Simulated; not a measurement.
Worked example: self-consistent single point of CuGaSe2 (C2, 8 atoms in the cell) in the unnamed code.

Method of the run: PBE (plane waves, PAW; the unnamed code).

```
CELL_PARAMETERS angstrom
     -2.79097     2.79097     5.48245
      2.79097    -2.79097     5.48245
      2.79097     2.79097    -5.48245
ATOMIC_POSITIONS crystal
  Ga 0.50456 0.50456 0.00000
  Ga 0.25000 0.75000 0.50000
  Cu 0.00000 0.00000 0.00000
  Cu 0.75000 0.25000 0.50000
  Se 0.87500 0.87500 0.50000
  Se 0.12500 0.62500 0.00000
  Se 0.37500 0.37500 0.50000
  Se 0.62500 0.12500 0.00000
```

Reference input (self-consistent single point, DFT, PBE, plane waves, default PAW files): basis.ecutwfc = 30.9 Ry; kpoints.mp_grid.grid = 3 3 3; hamiltonian.xc = pbe; hamiltonian.pseudopotentials = {kind: paw} (the program's default PAW files); scf.occupations.method = fermi_dirac; scf.occupations.width = 0.0007 Ry. This run's input differs from it in these lines:

Input for the unnamed code:
```diff
@@ -17,3 +17,3 @@
 kpoints:
-  mp_grid: { grid: [3, 3, 3] }
+  mp_grid: { grid: [5, 5, 5], shift: [0.5, 0.5, 0.5] }
 hamiltonian:
```

Output (repeated stretches shortened):

```
SCF iter   1: F=—  HF=-42696.362090 eV  |F-HF|=—  |Δ(HF+E_count)|=         —  Δρ=7.55e-4  dr2=1.14e-3  ethr=1.77e-3  ⟨swp⟩=6.0  Hψ=10564  notcnv=0  defer=7
all-band conjugate gradients solve this SCF's bands
preconditioner: auto → Resta (q_TF=auto, 2.600 Å⁻¹)
SCF iter   2: F=—  HF=-42696.362885 eV  |F-HF|=—  |Δ(HF+E_count)|=   7.95e-4  Δρ=4.88e-4  dr2=3.09e-4  ethr=8.88e-7  ⟨swp⟩=3.0  Hψ=6551  notcnv=0  defer=295
   [... lines left out ...]
SCF iter   4: F=—  HF=-42696.362910 eV  |F-HF|=—  |Δ(HF+E_count)|=   3.06e-5  Δρ=1.17e-4  dr2=1.57e-5  ethr=2.41e-7  ⟨swp⟩=2.0  Hψ=3465  notcnv=0  defer=295
SCF iter   5: F=—  HF=-42696.362852 eV  |F-HF|=—  |Δ(HF+E_count)|=   5.80e-5  Δρ=4.45e-5  dr2=2.64e-6  ethr=1.23e-8  ⟨swp⟩=2.0  Hψ=4111  notcnv=0  defer=295
SCF iter   6: F=—  HF=-42696.362855 eV  |F-HF|=—  |Δ(HF+E_count)|=   2.67e-6  Δρ=1.52e-5  dr2=4.32e-7  ethr=2.06e-9  ⟨swp⟩=2.0  Hψ=3721  notcnv=0  defer=295
SCF iter   7: F=-42696.362855 eV  HF=-42696.362855 eV  |F-HF|=2.77e-8  |Δ(HF+E_count)|=   5.80e-7  Δρ=5.41e-6  dr2=5.52e-8  ethr=7.81e-11  ⟨swp⟩=8.5  Hψ=14088  notcnv=0
SCF 1 converged in 7 iterations: F = -42696.362855 eV  dr2 = 5.52e-8
Free energy (F): -42696.362855 eV
Internal energy: -42696.362855 eV  (E = F + TS)
E sigma→0 (E₀):  -42696.362855 eV
Fermi energy:    9.435505 eV
--- Forces (eV/Å), atoms counted from 1 ---
  atom   1  Ga    -0.00000000     0.00000000    -0.49125502
  atom   2  Ga     0.00000000     0.00000000     0.09642112
  atom   3  Cu    -0.00000000     0.00000000    -0.04473570
  atom   4  Cu    -0.00000000     0.00000000     0.02875554
  atom   5  Se     0.51781754     0.11388915     0.10575817
  atom   6  Se    -0.10012320    -0.28985886     0.09964995
  atom   7  Se    -0.51781754    -0.11388915     0.10575817
  atom   8  Se     0.10012320     0.28985886     0.09964995
--- Stress (GPa, compression-positive) ---
        4.264688       0.450871       0.000000
        0.450871       4.272997       0.000000
        0.000000       0.000000       4.354882
  P = ⅓ Tr σ = 4.2975 GPa (42.975 kbar)
  The stress holds the Pulay correction. Without it, at fixed plane waves, as pw.x and ABINIT print it: P = 4.2567 GPa
```

The run converged in 7 iterations. Against the reference run the free energy drops by 5.5 meV/atom, the pressure hardly changes (4.25 to 4.30 GPa), the largest force goes from 0.517 to 0.541 eV/Å and the gap on the mesh goes from 0.306 to 0.979 eV.

The starting cell has typed, rounded lattice constants, without a prior relaxation at this level. Its lattice was rescaled by up to half a per cent. One atom was moved a little off its site on purpose. The unnamed code's pressure includes its estimate of the finite-basis (Pulay) stress. Another mesh or the band path of this cell gives a smaller gap, so this value is not converged in the mesh.

Cost on one core of a shared machine: roughly 30 s.
